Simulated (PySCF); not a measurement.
Isomers of C2H2Cl2. All species are isolated molecules in the gas phase. Strings in code marks are SMILES.

Quantity: electronic energy of isomers of C2H2Cl2 relative to `Cl/C=C\Cl`, in kcal/mol.

Case: `Cl/C=C/Cl`. Geometry of `Cl/C=C/Cl` (neutral, multiplicity 1, Å):

```xyz
6

Cl     2.0878    -0.4538    -0.0071
C      0.5679     0.3383     0.0002
C     -0.5679    -0.3383    -0.0002
Cl    -2.0878     0.4538     0.0071
H      0.6168     1.4188     0.0050
H     -0.6168    -1.4188    -0.0050
```

Task: What electronic energy of isomers of C2H2Cl2 relative to `Cl/C=C\Cl` does PBE-D3(BJ)/def2-TZVP // PBE0-D4/def2-TZVP (PySCF) give?

Result: 0.67 kcal/mol.
